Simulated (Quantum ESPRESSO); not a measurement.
Output of a Quantum ESPRESSO run (abridged):

```
     G-vector sticks info
     --------------------
     sticks:   dense  smooth     PW     G-vecs:    dense   smooth      PW
     Sum        2407    2407    675                80337    80337   11983

     bravais-lattice index     =            5
     lattice parameter (alat)  =       9.9118  a.u.
     unit-cell volume          =     759.0816 (a.u.)^3
     number of atoms/cell      =            6
     number of atomic types    =            3
     number of electrons       =        88.00
     number of Kohn-Sham states=           53
     kinetic-energy cutoff     =      85.0000  Ry
     charge density cutoff     =     340.0000  Ry
     scf convergence threshold =      1.0E-10
     mixing beta               =       0.4000
     number of iterations used =            8  plain     mixing
     Exchange-correlation= PBESOL
                           (   1   4  10   8   0   0   0)

     crystal axes: (cart. coord. in units of alat)
               a(1) = (   0.534914  -0.308833   0.786441 )
               a(2) = (   0.000000   0.617665   0.786441 )
               a(3) = (  -0.534914  -0.308833   0.786441 )

     reciprocal axes: (cart. coord. in units 2 pi/alat)
               b(1) = (  0.934730 -0.539666  0.423850 )
               b(2) = (  0.000000  1.079333  0.423850 )
               b(3) = ( -0.934730 -0.539666  0.423850 )

     ./Ca.upf
     Pseudo is Norm-conserving + core correction, Zval = 10.0
     Using radial grid of 1746 points,  6 beta functions with:

     ./Ge.upf
     Pseudo is Norm-conserving + core correction, Zval = 14.0
     Using radial grid of 1560 points,  6 beta functions with:

     ./Pd.upf
     Pseudo is Norm-conserving + core correction, Zval = 18.0
     Using radial grid of 1238 points,  6 beta functions with:

     atomic species   valence    mass     pseudopotential
     Ca               10.00    40.07800     Ca( 1.00)
     Ge               14.00    72.63000     Ge( 1.00)
     Pd               18.00   106.42000     Pd( 1.00)

     12 Sym. Ops., with inversion, found

   Cartesian axes

     site n.     atom                  positions (alat units)
         1        Ca     tau(   1) = (   0.0000000   0.0000000   2.0574522  )
         2        Ca     tau(   2) = (   0.0000000   0.0000000   0.3018706  )
         3        Ge     tau(   3) = (   0.0000000   0.0000000   1.1796614  )
         4        Pd     tau(   4) = (   0.2674570   0.1544164   0.7864409  )
         5        Pd     tau(   5) = (  -0.2674570   0.1544164   0.7864409  )
         6        Pd     tau(   6) = (   0.0000000  -0.3088327   0.7864409  )

     number of k points=    13  Fermi-Dirac smearing, width (Ry)=  0.0073
                       cart. coord. in units 2pi/alat
        k(    1) = (   0.0000000   0.0000000   0.0000000), wk =   0.0312500
        k(    2) = (  -0.2336824  -0.1349166   0.1059626), wk =   0.1875000
        k(    3) = (   0.4673648   0.2698332  -0.2119252), wk =   0.0937500
   [... 10 lines left out ...]

     Dense  grid:    80337 G-vectors     FFT dimensions: (  60,  60,  60)

     Initial potential from superposition of free atoms

     starting charge      87.9894, renormalised to      88.0000

     Self-consistent Calculation

     iteration #  1     ecut=    85.00 Ry     beta= 0.40
     Davidson diagonalization with overlap
     ethr =  1.00E-02,  avg # of iterations =  6.3

     total energy              =   -1139.35840571 Ry
     estimated scf accuracy    <       6.68151359 Ry

     iteration #  2     ecut=    85.00 Ry     beta= 0.40
     Davidson diagonalization with overlap
     ethr =  7.59E-03,  avg # of iterations =  2.7

     total energy              =   -1142.23543534 Ry
     estimated scf accuracy    <       5.38054843 Ry

     iteration #  3     ecut=    85.00 Ry     beta= 0.40
     Davidson diagonalization with overlap
     ethr =  6.11E-03,  avg # of iterations =  1.8

     total energy              =   -1142.48866023 Ry
     estimated scf accuracy    <       0.71365096 Ry

   [... 11 blocks of this kind left out ...]

     iteration # 15     ecut=    85.00 Ry     beta= 0.40
     Davidson diagonalization with overlap
     ethr =  5.69E-12,  avg # of iterations =  5.0

     total energy              =   -1142.49532034 Ry
     estimated scf accuracy    <          1.2E-09 Ry

     iteration # 16     ecut=    85.00 Ry     beta= 0.40
     Davidson diagonalization with overlap
     ethr =  1.34E-12,  avg # of iterations =  3.8

     End of self-consistent calculation

          k = 0.0000 0.0000 0.0000 ( 10025 PWs)   bands (ev):

   -70.4325 -70.4112 -70.4112 -36.3600 -36.2513 -36.2513 -36.2292 -36.1821
   -36.1821 -36.0696 -36.0696 -36.0622 -26.6911 -26.6117 -10.2616 -10.2616
   -10.2499 -10.2499 -10.2484  -7.9529  -7.8587  -7.8587  -7.7016  -7.7016
    -7.6813   4.1848   8.8819   9.3015   9.8314   9.8314  10.3676  10.5234
    10.5234  11.4382  11.4382  12.0288  12.0773  12.0773  12.1434  12.1434
    12.1936  12.1936  12.4546  13.4858  14.4985  14.4985  15.0707  15.0872
    16.3501  16.3501  16.9550  19.1361  19.1361

          k =-0.2337-0.1349 0.1060 ( 10077 PWs)   bands (ev):

   -70.4298 -70.4139 -70.4112 -36.3387 -36.2571 -36.2483 -36.2221 -36.1795
   -36.1674 -36.0958 -36.0838 -36.0660 -26.6839 -26.6187 -10.2614 -10.2594
   -10.2494 -10.2490 -10.2475  -7.9575  -7.8699  -7.8655  -7.7032  -7.6904
    -7.6749   4.4507   9.1585   9.5012   9.8767  10.1305  10.3278  10.3895
    10.5679  10.6113  11.3049  11.3973  11.5653  11.6572  11.9683  12.0977
    12.1199  12.4003  12.8904  13.1641  14.2876  14.9866  15.2103  15.8231
    16.3102  16.9257  17.2879  18.7508  18.9949

   [... 11 blocks of this kind left out ...]

     the Fermi energy is    14.1035 ev

!    total energy              =   -1142.49532034 Ry
     estimated scf accuracy    <          5.0E-11 Ry
     smearing contrib. (-TS)   =      -0.00824950 Ry
     internal energy E=F+TS    =   -1142.48707084 Ry

     The total energy is F=E-TS. E is the sum of the following terms:
     one-electron contribution =    -502.86691939 Ry
     hartree contribution      =     296.72805460 Ry
     xc contribution           =    -195.40229359 Ry
     ewald contribution        =    -740.94591246 Ry

     convergence has been achieved in  16 iterations

     Forces acting on atoms (cartesian axes, Ry/au):

     atom    1 type  1   force =     0.00000000    0.00000000   -0.00097851
     atom    2 type  1   force =     0.00000000    0.00000000    0.00097851
     atom    3 type  2   force =     0.00000000   -0.00000000    0.00000000
     atom    4 type  3   force =    -0.00000000   -0.00000000    0.00000000
     atom    5 type  3   force =     0.00000000    0.00000000   -0.00000000
     atom    6 type  3   force =    -0.00000000   -0.00000000    0.00000000

     Total force =     0.001384     Total SCF correction =     0.000003

          total   stress  (Ry/bohr**3)                   (kbar)     P=      -26.88
  -0.00021373   0.00000000   0.00000000          -31.44        0.00        0.00
   0.00000000  -0.00021373  -0.00000000            0.00      -31.44       -0.00
   0.00000000  -0.00000000  -0.00012073            0.00       -0.00      -17.76

   JOB DONE.
```

Q: What input produced this log?

A: Other spellings and defaults could give the same log, and not every line can be read from it. The input that was run (DFT, PBEsol, plane waves, PseudoDojo standard norm-conserving (PBESOL) pseudopotentials):

```fortran
&CONTROL
 calculation = 'scf'
 prefix = 'pwscf'
 outdir = './tmp'
 pseudo_dir = './'
 tprnfor = .true.
 tstress = .true.
/
&SYSTEM
 ibrav = 5
 celldm(1) = 9.9118472838
 celldm(4) = 0.427734022112
 nat = 6
 ntyp = 3
 ecutwfc = 85
 occupations = 'smearing'
 smearing = 'fd'
 degauss = 0.0073499
/
&ELECTRONS
 conv_thr = 1e-10
 mixing_beta = 0.4
/
ATOMIC_SPECIES
Ca    40.0780  Ca.upf
Ge    72.6300  Ge.upf
Pd   106.4200  Pd.upf
ATOMIC_POSITIONS {angstrom}
Ca    0.0000000000    0.0000000000   10.7915911769
Ca    0.0000000000    0.0000000000    1.5833488231
Ge    0.0000000000    0.0000000000    6.1874700000
Pd    1.4028450534    0.8099329692    4.1249800000
Pd   -1.4028450534    0.8099329692    4.1249800000
Pd    0.0000000000   -1.6198659384    4.1249800000
K_POINTS {automatic}
4 4 4  0 0 0
```

The starting cell comes from a database of computed structures (which also holds hypothetical and non-ambient phases and stackings), without a prior relaxation at this level. Spin polarisation is off.
